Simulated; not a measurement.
System: SiH2I2, charge 0, singlet. SiH2I2 (SMILES I[SiH2]I).
B3LYP-D3(BJ)/def2-TZVP minimum from the program:
```
Si
H 1 1.4727
H 1 1.4727 2 111.82
I 1 2.4488 2 108.30 3 -119.26
I 1 2.4488 2 108.30 3 119.26
```

Total energies in def2-SVP, 20 correlated electrons, 23 frozen orbitals. Open shells are spin-unrestricted; no spin-orbit coupling. Correlated methods leave the cores frozen (noble-gas shells, and filled d and f shells in the p block). Past Kr the def2 sets carry scalar-relativistic core potentials. Spin-orbit terms, left out, reach several kcal/mol for Br and I, and more for heavier atoms.

```tsv
method	program	energy (Eh)	minus CCSDT(Q) (mEh)
HF	unnamed code	-883.38419	334.94
MP2	unnamed code	-883.67536	43.77
CCSD	unnamed code	-883.70958	9.56
CCSD(T)	unnamed code	-883.71768	1.45
CCSDT(Q)	unnamed code	-883.71914	0.00
```

Rough core times of the program's runs on a shared machine: CCSD(T) under 20 s, CCSDT(Q) 3 min.
